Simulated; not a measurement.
Job for the program: R-r2SCAN/def2-TZVPP on CH2BNO2 (SMILES O=C=NBO).

Input for the program:
```yaml
crystal:
  periodic: [false, false, false]
  atoms:
    - {symbol: O, position_ang: [2.82548194, -0.84303923, 0.09095717]}
    - {symbol: C, position_ang: [1.80199046, -0.28944480, 0.03109567]}
    - {symbol: N, position_ang: [0.79697386, 0.36058618, -0.03918787]}
    - {symbol: B, position_ang: [-0.62478917, 0.45660203, -0.04928005]}
    - {symbol: O, position_ang: [-1.35436067, -0.68081704, 0.07338975]}
    - {symbol: H, position_ang: [-1.14092639, 1.52398504, -0.16407192]}
    - {symbol: H, position_ang: [-2.30437002, -0.52787218, 0.05709723]}
basis:
  gaussian:
    orbitals: def2-TZVPP
hamiltonian:
  xc: {name: r2SCAN}
scf: {lower_state_search: off}
```

The head of its log:

```
WARN dft: RAYON_NUM_THREADS=1 ignored (pool sized by the plan → 1); use --threads N
Functional definition: r2SCAN
these checks for a lower state are left out or cut short: stability, starts, cluster_reference, orbital_swaps, neighbouring_geometries, increment
integrals: 0.08 GiB planned
924 factors; their error is unknown
mean field: 0.63 GiB planned
mean field evaluation 1: about -7322.0619 eV, gradient 7.6e1 eV
mean field evaluation 2: about -7302.5890 eV, gradient 1.2e2 eV
```

Task: Give the final energy of this run.

Result: -269.4279 hartree.
